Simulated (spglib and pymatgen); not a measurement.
## YInRh: one structure

```
YInRh
1.0
    7.47181     0.00000     0.00000
   -3.73590     6.47078     0.00000
    0.00000     0.00000     3.94354
Y In Rh
3 3 3
Direct
  0.00000   0.59300   0.50000
  0.59300   0.00000   0.50000
  0.40700   0.40700   0.50000
  0.00000   0.25519   0.00000
  0.25519   0.00000   0.00000
  0.74481   0.74481   0.00000
  0.33333   0.66667   0.00000
  0.66667   0.33333   0.00000
  0.00000   0.00000   0.50000
```

Task: Give the reciprocal lattice vectors (with 2π) and the volume of the Brillouin zone.

Result: rows in 1/Å:
```
0.8409  0.4855  0.0000
0.0000  0.9710  0.0000
0.0000  0.0000  1.5933
```

Zone volume 1.301 Å⁻³.

Task: Reduce the Γ-centred 7×7×11 Monkhorst–Pack mesh by symmetry and time reversal: how many points are left?

Result: 48 of 539.

Task: Which high-symmetry points and path would a band plot use?

Result: Several could match; the one computed here: the path of Hinuma et al. (seekpath, lattice type hP2): Γ–M, M–K, K–Γ, Γ–A, A–L, L–H, H–A, L–M, H–K.

```json
[
 {"point": "Γ", "k1": "0.0000", "k2": "0.0000", "k3": "0.0000"},
 {"point": "M", "k1": "0.5000", "k2": "0.0000", "k3": "0.0000"},
 {"point": "K", "k1": "0.3333", "k2": "0.3333", "k3": "0.0000"},
 {"point": "A", "k1": "0.0000", "k2": "0.0000", "k3": "0.5000"},
 {"point": "L", "k1": "0.5000", "k2": "0.0000", "k3": "0.5000"},
 {"point": "H", "k1": "0.3333", "k2": "0.3333", "k3": "0.5000"}
]
```

Structure: Materials Project mp-31347, relaxed with DFT. Worked out with spglib and pymatgen to 0.01 Å.
